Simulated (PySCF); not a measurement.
Gas-phase reaction: 4 BOCl ⇌ 2 B2O + 2 ClO + Cl2

Method: PySCF energies plus ideal-gas RRHO corrections (1 bar). The comparison is the NASA 1993 polynomial table, which mixes measured and estimated data. After a fit of one offset per element over all species, the range-separated, M06-2X, PBE0/def2-QZVP and CCSD(T)/def2-TZVPP enthalpies, where run, lie to one side of the table for BOCl (-56 kJ/mol), B2O (+77 kJ/mol): a fault of the table's entry, another state or a shared error of the levels is possible; this was not checked at source. S°(298 K) at PBE0/def2-TZVP differs from the NASA 1993 table for B2O (+19 J/mol/K); whether the harmonic model or the table's entry is off was not settled. † marks an energy on the PBE0/def2-TZVP geometry and frequencies; other levels use their own. Open shells (unrestricted): ClO (multiplicity 2, electronic degeneracy 4); the rest are closed-shell singlets. Spin-orbit splitting is ignored; it lowers the true energy and changes the entropy of ClO. For this reaction the table lies outside the span of B3LYP, M06-2X, PBE0, r2SCAN, ωB97M-V, ωB97X-V in their largest bases here; which side is off was not settled. The harmonic model lacks anharmonicity and excited electronic states, which grow with temperature; levels with a mode under 35 cm⁻¹ are left out. Strong static correlation: B2O. Soft modes under 120 cm⁻¹ make the harmonic entropy rough for B2O. The table's entry may be an old estimate for BOCl, B2O, ClO (not checked at source).

ΔH° and ΔS° at 298 K: table 1660 kJ, 182 J/K; PBE/def2-SVP 2171 kJ, 188 J/K; PBE0/def2-QZVP† 2040 kJ, 224 J/K; PBE0/def2-SVP† 2179 kJ, 224 J/K.

Problem. With the heat capacities included, give log10 K at 600, 800, 1400, 2000, 2500 K for each.

Solution. 
```json
[
 {"T (K)": "600", "table": "-135.1", "PBE/def2-SVP": "-179.2", "PBE0/def2-QZVP†": "-165.8", "PBE0/def2-SVP†": "-177.9"},
 {"T (K)": "800", "table": "-99.1", "PBE/def2-SVP": "-131.9", "PBE0/def2-QZVP†": "-121.4", "PBE0/def2-SVP†": "-130.4"},
 {"T (K)": "1400", "table": "-52.9", "PBE/def2-SVP": "-71.1", "PBE0/def2-QZVP†": "-64.2", "PBE0/def2-SVP†": "-69.4"},
 {"T (K)": "2000", "table": "-34.5", "PBE/def2-SVP": "-46.8", "PBE0/def2-QZVP†": "-41.4", "PBE0/def2-SVP†": "-45.0"},
 {"T (K)": "2500", "table": "-26.0", "PBE/def2-SVP": "-35.5", "PBE0/def2-QZVP†": "-30.8", "PBE0/def2-SVP†": "-33.7"}
]
```
Ten kJ in ΔG° is worth 0.87 decades in K at 600 K and 0.21 at 2500 K. Holding ΔH° and ΔS° at their 298 K values would give -25.2 (table), -35.6 (PBE/def2-SVP), -30.9 (PBE0/def2-QZVP†) at 2500 K.
